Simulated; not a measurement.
Output of an unnamed-code run (abridged):

```
WARN dft: RAYON_NUM_THREADS=1 ignored (pool sized by the plan → 1); use --threads N
basis.fft_grid_basis auto: the FFT boxes are laid along the combinations [[1, 1, 0], [0, 1, 0], [0, 0, 1]] of the cell's own vectors, 3.612, 7.691 and 5.269 Å …
Pseudopotentials: kind: paw
Pseudopotential: Na, paw, valence charge 9
Pseudopotential: Al, paw, valence charge 3
Pseudopotential: F, paw, valence charge 7
Crystal: 12 atoms, lattice volume = 142.290 Å³
Basis set: ecut = 500 eV, 3591 PW (Γ), FFT grids on a1+a2, a2, a3, exchange–correlation on 108×240×160 points (64 copies of the dense FFT grid, shifted against one another)
Bands: 52, of which v1, the nominal top of the filled ones, is band 40 counted from 1 (39 counted from 0)
Symmetry: 8 space group operations
Space group: Cmcm (ITA 63), of the structure as read, at distance tolerance 5.2e-5 Å
k-points: 18 of 75
PAW frozen core: Na, regenerated for the run's functional
PAW frozen core: Al, regenerated for the run's functional
PAW frozen core: F, regenerated for the run's functional
Initial density: superposition of atomic densities (neutral atoms: chi_scale 0, normalization atom), corrected by the library's trained network
Initial wavefunctions: pseudopotential atomic-orbital guess
Eigensolver: davidson
Functional: x = r2scan, c = r2scan; τ floored in thin density (d = 2e-4 eV/Å³)
SCF iter   1: F=—  HF=-10555.677183 eV  |F-HF|=—  |Δ(HF+E_count)|=         —  Δρ=8.97e-3  dr2=9.39e-2  dr2_τ=3.46e-1  ethr=1.77e-3  ⟨swp⟩=9.6  Hψ=4144  notcnv=0  defer=1
all-band conjugate gradients solve this SCF's bands
preconditioner: auto → Resta (q_TF=auto, 2.479 Å⁻¹)
SCF iter   2: F=—  HF=-10555.942666 eV  |F-HF|=—  |Δ(HF+E_count)|=   2.65e-1  Δρ=4.00e-3  dr2=1.24e-2  dr2_τ=2.46e-3  ethr=1.17e-4  ⟨swp⟩=2.0  Hψ=1877  notcnv=0  defer=103
SCF iter   3: F=—  HF=-10555.941242 eV  |F-HF|=—  |Δ(HF+E_count)|=   1.42e-3  Δρ=1.34e-3  dr2=1.76e-3  dr2_τ=2.38e-4  ethr=1.55e-5  ⟨swp⟩=2.0  Hψ=1454  notcnv=0  defer=103
SCF iter   4: F=—  HF=-10555.940861 eV  |F-HF|=—  |Δ(HF+E_count)|=   3.81e-4  Δρ=3.27e-4  dr2=7.27e-5  dr2_τ=1.16e-5  ethr=2.20e-6  ⟨swp⟩=2.3  Hψ=1241  notcnv=0  defer=103
SCF iter   5: F=—  HF=-10555.940853 eV  |F-HF|=—  |Δ(HF+E_count)|=   7.52e-6  Δρ=8.78e-5  dr2=6.52e-6  dr2_τ=1.23e-6  ethr=9.09e-8  ⟨swp⟩=2.0  Hψ=1445  notcnv=0  defer=103
SCF iter   6: F=—  HF=-10555.940857 eV  |F-HF|=—  |Δ(HF+E_count)|=   3.41e-6  Δρ=3.31e-5  dr2=9.51e-7  dr2_τ=1.11e-7  ethr=8.15e-9  ⟨swp⟩=2.0  Hψ=1313  notcnv=0  defer=103
SCF iter   7: F=-10555.940857 eV  HF=-10555.940857 eV  |F-HF|=1.02e-7  |Δ(HF+E_count)|=   2.97e-7  Δρ=5.85e-6  dr2=5.67e-8  dr2_τ=4.18e-9  ethr=1.25e-10  ⟨swp⟩=11.9  Hψ=5311  notcnv=0
SCF 1 converged in 7 iterations: F = -10555.940857 eV  dr2 = 5.67e-8
SCF converged after 7 iterations
Free energy (F): -10555.940857 eV
Harris-Foulkes:  -10555.940857 eV  (|F-HF|=1.02e-7)
Internal energy: -10555.940857 eV  (E = F + TS)
E sigma→0 (E₀):  -10555.940857 eV
Fermi energy:    4.403437 eV
--- Per-component energies (eV) ---
  E_band       = -842.964305
  E_kinetic    = 1973.592463
  E_local      = -7404.312811  (includes V_loc(G=0)·N_el)
  E_nonlocal   = 830.922428
  E_hartree    = 2729.139600
  E_xc         = -787.291323
  E_vxc        = -1112.561813  (∫ρ·V_xc dr)
  E_paw        = -3108.548644  (= ΣΔE_a)
  E_vpaw       = -671.091092  (= ΣTr[D̂ρ^β])
  E_aug_tail   = 0.008438  (compensation charges beyond the density's cutoff)
  E_vtau       = 82.202007  (kinetic-family band-sum trace: ∫τ·v_τ [+ j·A + Jᵃ·Aᵃ] dr)
  E_ewald      = -4789.027126
  E_core_change = -0.423883  (= ΣΔE_core)
  E_smearing   = -0.000000  (= −TS)
  E_closure    = -0.000000  (closes the sum)
  Σ components = -10555.940857   (vs F -10555.940857, Δ=0.00e0)
--- Forces (eV/Å), atoms counted from 1 ---
  atom   1  Na     0.00000000    -0.24816298    -0.00000000
  atom   2  Na     0.00000000     0.24816298     0.00000000
  atom   3  Al     0.00000000     1.56976671     0.00000000
  atom   4  Al     0.00000000    -1.56976671    -0.00000000
  atom   5  F     -0.00000000    -0.35474799    -1.23414532
  atom   6  F     -0.00000000     0.35474799    -1.23414532
  atom   7  F     -0.00000000     0.35474799     1.23414532
  atom   8  F     -0.00000000    -0.35474799     1.23414532
  atom   9  F      0.00000000     0.00000000    -0.00000000
  atom  10  F      0.00000000     0.00000000     0.00000000
  atom  11  F      0.00000000    -0.17091009    -0.00000000
  atom  12  F      0.00000000     0.17091009     0.00000000
  max |Σ_I F_I| component: 2.22e-16 eV/Å
--- Stress (GPa, compression-positive) ---
        0.646476       0.000000      -0.000000
        0.000000      -1.105345      -0.000000
       -0.000000      -0.000000      -3.802509
  P = ⅓ Tr σ = -1.4205 GPa (-14.205 kbar)
  The stress holds the Pulay correction. Without it, at fixed plane waves, as pw.x and ABINIT print it: P = -1.5401 GPa
--- Band table (eV; the first three rows and the last of 18) ---
  k-point 0: bands = ["-48.3336", "-48.3315", "-22.9499", "-22.3616", "-22.0902", "-21.8787", "-20.5361", "-20.4983", "-20.3671", "-20.2185", "-18.8077", "-18.7456", "-18.7163", "-18.7053", "-18.6618", "-18.5758", "-5.4373", "-4.7070", "-4.3079", [...]
  k-point 1: bands = ["-48.3331", "-48.3320", "-22.8315", "-22.5566", "-21.9917", "-21.9049", "-20.4977", "-20.4548", "-20.3823", "-20.2840", "-18.7945", "-18.7618", "-18.7135", "-18.7080", "-18.6479", "-18.6064", "-5.0743", "-4.6099", "-4.4791", [...]
  k-point 2: bands = ["-48.3329", "-48.3312", "-22.8408", "-22.3073", "-22.0828", "-21.9518", "-20.6022", "-20.5742", "-20.3148", "-20.1876", "-18.8048", "-18.7772", "-18.7004", "-18.6471", "-18.6341", "-18.6251", "-5.9596", "-4.8276", "-4.1650", [...]
  k-point 17: bands = ["-48.3331", "-48.3320", "-22.8303", "-22.5566", "-21.9928", "-21.9053", "-20.5119", "-20.4549", "-20.3860", "-20.2639", "-18.7946", "-18.7618", "-18.7135", "-18.7080", "-18.6478", "-18.6075", "-5.0893", "-4.6124", "-4.4993", [...]
```

The structure:

```
CELL_PARAMETERS angstrom
      1.80605    -7.47600     0.00000
      1.80605     7.47600     0.00000
      0.00000     0.00000     5.26920
ATOMIC_POSITIONS crystal
  Na 0.69170 0.30830 0.25000
  Na 0.30830 0.69170 0.75000
  Al 0.91780 0.08220 0.25000
  Al 0.08220 0.91780 0.75000
  F  0.83280 0.16720 0.50380
  F  0.16720 0.83280 0.00380
  F  0.16720 0.83280 0.49620
  F  0.83280 0.16720 0.99620
  F  0.00000 0.00000 0.00000
  F  0.00000 0.00000 0.50000
  F  0.41730 0.58270 0.25000
  F  0.58270 0.41730 0.75000
```

### Question
Reconstruct the input of this run.

### Answer
Other spellings and defaults could give the same log, and not every line can be read from it. The input that was run (DFT, r2SCAN, plane waves, default PAW files made with PBE):

Input for the unnamed code:
```yaml
crystal:
  lattice:
    - [1.806050, -7.476000, 0.000000]
    - [1.806050, 7.476000, 0.000000]
    - [0.000000, 0.000000, 5.269200]
  atoms:
    - { symbol: Na, position: [0.691700, 0.308300, 0.250000] }
    - { symbol: Na, position: [0.308300, 0.691700, 0.750000] }
    - { symbol: Al, position: [0.917800, 0.082200, 0.250000] }
    - { symbol: Al, position: [0.082200, 0.917800, 0.750000] }
    - { symbol: F, position: [0.832800, 0.167200, 0.503800] }
    - { symbol: F, position: [0.167200, 0.832800, 0.003800] }
    - { symbol: F, position: [0.167200, 0.832800, 0.496200] }
    - { symbol: F, position: [0.832800, 0.167200, 0.996200] }
    - { symbol: F, position: [0.000000, 0.000000, 0.000000] }
    - { symbol: F, position: [0.000000, 0.000000, 0.500000] }
    - { symbol: F, position: [0.417300, 0.582700, 0.250000] }
    - { symbol: F, position: [0.582700, 0.417300, 0.750000] }
basis:
  ecutwfc: 500.0
kpoints:
  mp_grid: { grid: [5, 5, 3] }
hamiltonian:
  xc: r2scan
  pseudopotentials: { kind: paw }
scf:
  occupations: { method: gaussian, width: 0.272 }
output:
  forces: true
  eigenvalues: true
  stress: true
```

The starting cell comes from a database of published, mostly measured structures (it also holds non-ambient and calculated ones), without a prior relaxation at this level. Forces in this geometry exceed 1 eV/Å. The unnamed code's pressure includes its estimate of the finite-basis (Pulay) stress.

The unnamed code is an electronic-structure program.
